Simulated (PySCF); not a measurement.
PySCF input file for Zn(SMe)(SiH3) (CH6SSiZn), SMILES C[S][Zn][SiH3], ωB97X-D3(BJ)/def2-SVP. Geometry: ωB97X-D3(BJ)/def2-SVP. The structure was generated by enumeration; whether it is a known compound was not checked. One conformer was computed; it need not be the lowest.

```python
import numpy as np
from pyscf import gto, scf, dft, df
from pyscf.hessian import thermo

mol = gto.M(
    atom='''
    Zn    0.27788916    0.11036067    0.13636397
    S    -0.18866659   -0.54046897   -1.89148205
    C    -1.95887958   -0.95192198   -1.66897212
    H    -2.10901295   -1.75790598   -0.93557666
    H    -2.33589550   -1.30499120   -2.63953984
    H    -2.55515454   -0.07575907   -1.37430042
    Si    0.76991650    0.80609529    2.32904462
    H     0.17464433   -0.11768635    3.34444075
    H     0.23686724    2.17531019    2.60997343
    H     2.24498854    0.84391380    2.57500462
    ''',
    basis='def2-SVP',
    charge=0,
    spin=0,
    max_memory=1600,
    verbose=3,
)
mf = dft.RKS(mol, xc='wb97x-d3bj').density_fit(auxbasis='def2-universal-jkfit')
mf.grids.level = 3
mf.conv_tol = 1e-11
mf.max_cycle = 100
mf.kernel()

# [left out here: the lines that compute and print the analytic Hessian (its translational invariance restored by hand, since the grid's response is missing), thermochemistry and intensities]
```

Output:

```
converged SCF energy = -2508.34584712401

WARN: DFTD3 does not support analytical Hessian, using finite difference


WARN: Mole.unit (angstrom) is changed to Bohr

Mode                                 0                   1                   2
Irrep
Freq [cm^-1]                       -3.2912             63.1607             81.7444
Reduced mass [au]                   1.1058              4.5324              2.5514
Force const [Dyne/A]               -0.0000              0.0107              0.0100
Char temp [K]                      -4.7352             90.8742            117.6120
Normal mode                   x     y     z       x     y     z       x     y     z
       0  Zn                 0.00 -0.01  0.00    0.06  0.01 -0.03    0.02 -0.07  0.02
       1   S                 0.01 -0.02  0.01   -0.02 -0.01 -0.01   -0.02  0.06 -0.02
       2   C                -0.02  0.07 -0.02   -0.02  0.03  0.14   -0.00  0.01 -0.00
       3   H                -0.07  0.09 -0.01    0.02  0.05  0.17    0.06 -0.21 -0.23
       4   H                -0.02  0.07 -0.02   -0.10  0.02  0.18   -0.08  0.30 -0.08
       5   H                 0.02  0.10 -0.04    0.03  0.05  0.17    0.02 -0.08  0.31
       6  Si                -0.00  0.01 -0.00   -0.09 -0.02  0.01   -0.02  0.07 -0.02
       7   H                 0.45 -0.27  0.00   -0.15 -0.06 -0.06   -0.02  0.14  0.05
       8   H                -0.47 -0.20  0.15   -0.15 -0.04 -0.00   -0.05  0.08 -0.14
       9   H                 0.01  0.53 -0.17   -0.11  0.01  0.13   -0.02  0.11  0.01
Mode                                 3                   4                   5
Irrep
Freq [cm^-1]                      113.0250            161.5237            305.1164
Reduced mass [au]                   1.4332              4.7044              9.6284
Force const [Dyne/A]                0.0108              0.0723              0.5281
Char temp [K]                     162.6178            232.3966            438.9946
Normal mode                   x     y     z       x     y     z       x     y     z
       0  Zn                 0.01 -0.04  0.01    0.06  0.02  0.00   -0.01 -0.01 -0.02
       1   S                -0.02  0.06 -0.02   -0.07 -0.01  0.03   -0.01 -0.03 -0.10
       2   C                 0.00 -0.00  0.00   -0.08 -0.06 -0.14   -0.01 -0.00  0.01
       3   H                -0.01  0.31  0.34   -0.13 -0.08 -0.17    0.02  0.01  0.03
       4   H                 0.12 -0.47  0.12    0.04 -0.04 -0.19   -0.08 -0.01  0.04
       5   H                -0.09  0.08 -0.44   -0.12 -0.08 -0.17    0.02  0.01  0.03
       6  Si                -0.01  0.03 -0.01   -0.01  0.01  0.03    0.03  0.04  0.13
       7   H                -0.01  0.08  0.04   -0.07 -0.02 -0.02    0.04  0.05  0.15
       8   H                -0.03  0.04 -0.09   -0.06 -0.01  0.02    0.04  0.05  0.13
       9   H                -0.01  0.07  0.01   -0.03  0.03  0.14    0.03  0.04  0.11
Mode                                 6                   7                   8
Irrep
Freq [cm^-1]                      437.8895            458.3082            461.6319
Reduced mass [au]                  14.0952              1.1806              1.1506
Force const [Dyne/A]                1.5924              0.1461              0.1445
Char temp [K]                     630.0256            659.4035            664.1855
Normal mode                   x     y     z       x     y     z       x     y     z
       0  Zn                -0.02 -0.03 -0.08    0.02 -0.00 -0.02   -0.00  0.02 -0.00
       1   S                 0.01  0.03  0.11   -0.00  0.00  0.02    0.00 -0.01  0.00
       2   C                 0.02  0.01  0.00   -0.01 -0.00 -0.00   -0.00 -0.00  0.00
       3   H                -0.01 -0.01 -0.02   -0.01 -0.01 -0.01   -0.00 -0.00 -0.00
       4   H                 0.09  0.02 -0.03    0.02  0.00 -0.02   -0.00  0.01 -0.00
       5   H                -0.01 -0.01 -0.02   -0.02 -0.01 -0.01    0.00 -0.00  0.00
       6  Si                 0.02  0.02  0.05   -0.06 -0.01  0.02    0.01 -0.06  0.01
       7   H                -0.03  0.01  0.01    0.34  0.14  0.38    0.01  0.37  0.39
       8   H                -0.03  0.00  0.06    0.30  0.11  0.10   -0.16  0.03 -0.66
       9   H                -0.00  0.04  0.17    0.07 -0.14 -0.65   -0.01  0.32  0.08
Mode                                 9                  10                  11
Irrep
Freq [cm^-1]                      743.6920            889.5495            952.5220
Reduced mass [au]                   6.1964              1.1072              1.0311
Force const [Dyne/A]                2.0192              0.5162              0.5512
Char temp [K]                    1070.0072           1279.8637           1370.4670
Normal mode                   x     y     z       x     y     z       x     y     z
       0  Zn                -0.00  0.00  0.00   -0.00 -0.00 -0.00   -0.00  0.00 -0.00
       1   S                -0.10 -0.02  0.01    0.00  0.00  0.00    0.00 -0.00  0.00
       2   C                 0.21  0.05 -0.02   -0.00 -0.00 -0.00   -0.00  0.00 -0.00
       3   H                 0.17  0.04 -0.04    0.00  0.00  0.00    0.01 -0.00 -0.00
       4   H                 0.19  0.05 -0.01   -0.02 -0.00  0.00    0.00 -0.00  0.00
       5   H                 0.17  0.03 -0.03    0.00 -0.00  0.01   -0.01 -0.01  0.00
       6  Si                -0.00 -0.00  0.00    0.01  0.02  0.05   -0.00  0.03 -0.01
       7   H                -0.00 -0.00 -0.00   -0.22 -0.31 -0.40    0.48 -0.08  0.18
       8   H                -0.00  0.00 -0.01   -0.21  0.03 -0.50   -0.36 -0.08 -0.20
       9   H                 0.00 -0.00 -0.01    0.10 -0.17 -0.52   -0.03 -0.67  0.26
Mode                                12                  13                  14
Irrep
Freq [cm^-1]                      954.0738            966.7677            979.9469
Reduced mass [au]                   1.0312              1.1800              1.2028
Force const [Dyne/A]                0.5530              0.6498              0.6805
Char temp [K]                    1372.6998           1390.9635           1409.9254
Normal mode                   x     y     z       x     y     z       x     y     z
       0  Zn                 0.00  0.00 -0.00   -0.00  0.00 -0.00   -0.00  0.00  0.00
       1   S                -0.00 -0.00 -0.00   -0.01  0.02 -0.01    0.00 -0.01 -0.03
       2   C                -0.00  0.00  0.00    0.03 -0.10  0.03   -0.00  0.03  0.11
       3   H                -0.00 -0.00 -0.00   -0.62  0.04  0.06   -0.33 -0.19 -0.19
       4   H                 0.01  0.00 -0.00   -0.06  0.24 -0.06    0.65  0.13 -0.17
       5   H                -0.01 -0.00 -0.00    0.53  0.29 -0.14   -0.35 -0.09 -0.21
       6  Si                 0.03  0.00 -0.01   -0.00  0.00 -0.00    0.00  0.00  0.00
       7   H                -0.40  0.44  0.16    0.01 -0.00  0.00   -0.00 -0.02 -0.02
       8   H                -0.52 -0.28  0.34   -0.01 -0.00 -0.00    0.00  0.01 -0.02
       9   H                 0.07 -0.19 -0.28   -0.00 -0.01  0.00    0.00  0.00 -0.00
Mode                                15                  16                  17
Irrep
Freq [cm^-1]                     1359.0608           1469.7650           1474.5987
Reduced mass [au]                   1.1556              1.0516              1.0514
Force const [Dyne/A]                1.2575              1.3384              1.3470
Char temp [K]                    1955.3859           2114.6646           2121.6192
Normal mode                   x     y     z       x     y     z       x     y     z
       0  Zn                 0.00 -0.00 -0.00   -0.00 -0.00  0.00   -0.00  0.00 -0.00
       1   S                 0.01  0.00  0.00   -0.00 -0.00 -0.00   -0.00  0.00 -0.00
       2   C                 0.10  0.02 -0.01    0.00 -0.02 -0.06   -0.02  0.06 -0.02
       3   H                -0.52  0.02 -0.11   -0.24  0.44  0.40   -0.25 -0.21 -0.33
       4   H                -0.48 -0.07  0.23    0.31  0.04 -0.18    0.18 -0.66  0.17
       5   H                -0.43 -0.31 -0.02   -0.06 -0.26  0.58    0.28  0.11  0.37
       6  Si                -0.00 -0.00 -0.00    0.00 -0.00 -0.00    0.00 -0.00  0.00
       7   H                 0.00  0.00  0.00    0.00 -0.00 -0.00    0.00  0.00  0.00
       8   H                 0.00 -0.00  0.00    0.00 -0.00  0.00   -0.00  0.00 -0.00
       9   H                -0.00  0.00  0.00   -0.00  0.00  0.00   -0.00 -0.00  0.00
Mode                                18                  19                  20
Irrep
Freq [cm^-1]                     2225.9678           2230.3881           2231.6248
Reduced mass [au]                   1.0213              1.0491              1.0501
Force const [Dyne/A]                2.9817              3.0749              3.0813
Char temp [K]                    3202.6721           3209.0319           3210.8112
Normal mode                   x     y     z       x     y     z       x     y     z
       0  Zn                 0.00  0.00  0.00   -0.00 -0.00  0.00   -0.00  0.00  0.00
       1   S                -0.00 -0.00 -0.00   -0.00  0.00 -0.00    0.00 -0.00 -0.00
       2   C                 0.00  0.00 -0.00    0.00 -0.00 -0.00   -0.00 -0.00 -0.00
       3   H                -0.00  0.00 -0.00    0.00  0.00  0.00    0.00 -0.00  0.00
       4   H                -0.00 -0.00  0.00   -0.00  0.00 -0.00    0.00 -0.00 -0.00
       5   H                -0.00 -0.00  0.00   -0.00 -0.00  0.00    0.00  0.00  0.00
       6  Si                -0.00 -0.00 -0.02   -0.02 -0.03  0.01   -0.03  0.02  0.00
       7   H                -0.29 -0.44  0.47    0.27  0.41 -0.46    0.02  0.06 -0.06
       8   H                -0.18  0.45  0.08   -0.22  0.53  0.11    0.21 -0.56 -0.12
       9   H                 0.48  0.01  0.06    0.39 -0.00  0.07    0.75  0.03  0.13
Mode                                21                  22                  23
Irrep
Freq [cm^-1]                     3073.8137           3175.6904           3184.3135
Reduced mass [au]                   1.0326              1.1091              1.1061
Force const [Dyne/A]                5.7485              6.5902              6.6083
Char temp [K]                    4422.5335           4569.1114           4581.5181
Normal mode                   x     y     z       x     y     z       x     y     z
       0  Zn                -0.00  0.00  0.00   -0.00  0.00 -0.00   -0.00 -0.00 -0.00
       1   S                 0.00 -0.00 -0.00   -0.00  0.00 -0.00    0.00 -0.00 -0.00
       2   C                -0.04 -0.01  0.01    0.02 -0.09  0.02    0.00  0.02  0.09
       3   H                 0.06  0.44 -0.40    0.08  0.48 -0.45    0.04  0.26 -0.22
       4   H                 0.16  0.16  0.45    0.01 -0.01  0.01   -0.27 -0.26 -0.72
       5   H                 0.31 -0.49 -0.16   -0.35  0.54  0.19    0.18 -0.28 -0.08
       6  Si                 0.00  0.00  0.00    0.00 -0.00  0.00    0.00  0.00  0.00
       7   H                 0.00  0.00 -0.00    0.00  0.00  0.00    0.00  0.00 -0.00
       8   H                 0.00 -0.00 -0.00   -0.00  0.00 -0.00    0.00 -0.00 -0.00
       9   H                -0.00 -0.00 -0.00   -0.00  0.00  0.00   -0.00  0.00  0.00
temperature 298.1500 [K]
pressure 101325.00 [Pa]
Rotational constants [GHz] 11.21277 1.15959 1.07117
Symmetry number 1
Zero-point energy (ZPE) 0.06378 [Eh]   167442.348 [J/mol]
                           tot       elec      trans        rot        vib
Entropy [J/mol/K]       363.703      0.000    170.692    115.213     77.798
Cv [J/mol/K]             94.951      0.000     12.472     12.472     70.008
Cp [J/mol/K]            103.266      0.000     20.786     12.472     70.008
Internal energy [J/mol]                      3718.434   3718.434 179133.870
Internal energy [Eh]   -2508.27479  -2508.34585
Enthalpy [J/mol]                             6197.391   3718.434 179133.870
Enthalpy [Eh]          -2508.27384
Gibbs free energy [J/mol]                  -44694.343 -30632.199 155938.264
Gibbs free energy [Eh] -2508.31514
mode   freq/cm-1   IR/(km/mol)
   1       -3.29         0.184
   2       63.16         4.233
   3       81.74         6.117
   4      113.03         4.287
   5      161.52         3.170
   6      305.12         2.589
   7      437.89        55.084
   8      458.31         5.835
   9      461.63         4.967
  10      743.69         5.420
  11      889.55       294.938
  12      952.52        38.837
  13      954.07        39.660
  14      966.77         4.532
  15      979.95         5.819
  16     1359.06        13.627
  17     1469.77         7.761
  18     1474.60         8.616
  19     2225.97        92.325
  20     2230.39       113.147
  21     2231.62       111.710
  22     3073.81        31.430
  23     3175.69         9.631
  24     3184.31         2.391
max |gradient| / (hartree/bohr): 2.183164926605405e-05
APT charges: [ 0.6538 -0.5571  0.0932 -0.0164  0.0091 -0.0166  0.6103 -0.2578 -0.2594
 -0.2589]
```

The run converged.
